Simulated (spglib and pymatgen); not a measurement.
Space group Pm-3m (No. 221); a = b = c = 3.8749 Å, α = β = γ = 90.00°

```
atom  site  symmetry       x       y       z
----  ----  --------  ------  ------  ------
Pr      1b      m-3m  0.5000  0.5000  0.5000
Cd      1a      m-3m  0.0000  0.0000  0.0000
```

All Pr atoms are moved by 0.15 Å along [100], the rest is kept.

**Question.** Give the symmetry of the changed crystal and its independent sites.

**Answer.** Tetragonal, point group 4mm (order 8, from 48), Pearson symbol tP2. Sites in one of the equivalent settings:

Space group P4mm (No. 99); a = 3.875 Å, b = 3.875 Å, c = 3.875 Å, α = 90.00°, β = 90.00°, γ = 90.00°

```
atom  site  symmetry       x       y       z
----  ----  --------  ------  ------  ------
Pr      1b       4mm  0.5000  0.5000  0.5387
Cd      1a       4mm  0.0000  0.0000  0.0000
```

Coordinates from mp-646 of the Materials Project (computed, not measured). Worked out with spglib and pymatgen to 0.01 Å.
